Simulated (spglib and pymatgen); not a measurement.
The cell below is in an arbitrary setting: basis, origin, orientation and order of atoms are not standard.

```yaml
crystal:
  lattice:
    - [0.00000, -3.92342, 7.83277]
    - [6.10113, 0.00000, 0.00000]
    - [0.00000, 3.92342, 0.00000]
  atoms:
    - { symbol: H, position: [0.93584, 0.31179, 0.41299] }
    - { symbol: H, position: [0.50075, 0.81179, 0.84241] }
    - { symbol: H, position: [0.00075, 0.81179, 0.59235] }
    - { symbol: H, position: [0.43584, 0.31179, 0.89195] }
    - { symbol: Li, position: [0.75023, 0.56163, 0.72003] }
    - { symbol: Li, position: [0.75023, 0.06195, 0.72003] }
    - { symbol: Li, position: [0.25023, 0.06195, 0.21369] }
    - { symbol: Li, position: [0.25023, 0.56163, 0.21369] }
    - { symbol: S, position: [0.26451, 0.31179, 0.72799] }
    - { symbol: S, position: [0.76451, 0.31179, 0.23429] }
    - { symbol: S, position: [0.50130, 0.81179, 0.50090] }
    - { symbol: S, position: [0.00130, 0.81179, 0.93496] }
```

Determine the space group and list the independent atoms.

Orthorhombic, point group mm2, Pearson symbol oP12; the primitive cell holds 12 atoms. Sites, in one of the equivalent choices of origin:

Space group Pmc2₁ (No. 26); a = 6.101 Å, b = 3.923 Å, c = 7.833 Å, α = β = γ = 90.00°

```csv
atom,site,symmetry,x,y,z
Li,4c,1,0.2498,0.4968,0.2485
H,2a,m..,0.0000,0.0105,0.9341
H,2b,m..,0.5000,0.1250,0.9990
S,2a,m..,0.0000,0.0031,0.7628
S,2b,m..,0.5000,0.5330,0.4996
```

The structure is the DFT-relaxed one (GGA, GGA+U or r2SCAN) of Materials Project entry mp-644419. Worked out with spglib and pymatgen to 0.01 Å.
